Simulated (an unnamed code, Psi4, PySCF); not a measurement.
H₂I₂Si, singlet, geometry from GFN2-xTB (all electrons, no relativity). Base run: PySCF with R2SCAN/STO-3G.

The PySCF input:
```python
from pyscf import gto, scf, dft

mol = gto.Mole()
mol.atom = '''
    Si    0.00263397   -1.21615354    0.04590132
    I     2.00783398    0.20206692   -0.01564962
    I    -2.00869176    0.19398498    0.00070142
    H     0.00918848   -1.93604203    1.30014916
    H    -0.00060186   -2.02855865   -1.15051312
'''
mol.basis = 'sto-3g'
mol.verbose = 4
mol.build()

mf = dft.RKS(mol)
mf.xc = 'r2scan'
mf.kernel()
```

The same geometry, method and basis name were run in the unnamed code and Psi4 and PySCF, at each program's defaults and at the settings that a row names. The base is PySCF at its defaults. Differences at the defaults can come from grids, fitting, cores and function types together. The rows with settings made alike still differ; the cause (another SCF solution, basis table, core potential or functional code) wasn't traced.

```json
[
 {"code and settings": "PySCF, defaults (exact integrals, its default grid, spherical functions)", "ΔE vs base (µEh)": "0.0", "basis functions": "65", "E (Eh)": "-13993.43863", "SCF cycles": "7", "dipole (D)": "2.50"},
 {"code and settings": "unnamed code, defaults (factorised integrals, its default grid, spherical functions)", "ΔE vs base (µEh)": "-3359", "basis functions": "65", "E (Eh)": "-13993.44199", "SCF cycles": "-", "dipole (D)": "-"},
 {"code and settings": "PySCF, fine grid", "ΔE vs base (µEh)": "-3429", "basis functions": "65", "E (Eh)": "-13993.44206", "SCF cycles": "7", "dipole (D)": "2.51"},
 {"code and settings": "Psi4, exact integrals, spherical functions, fine grid", "ΔE vs base (µEh)": "-1132", "basis functions": "65", "E (Eh)": "-13993.43976", "SCF cycles": "8", "dipole (D)": "2.50"},
 {"code and settings": "unnamed code, high accuracy", "ΔE vs base (µEh)": "-3359", "basis functions": "65", "E (Eh)": "-13993.44199", "SCF cycles": "-", "dipole (D)": "-"}
]
```
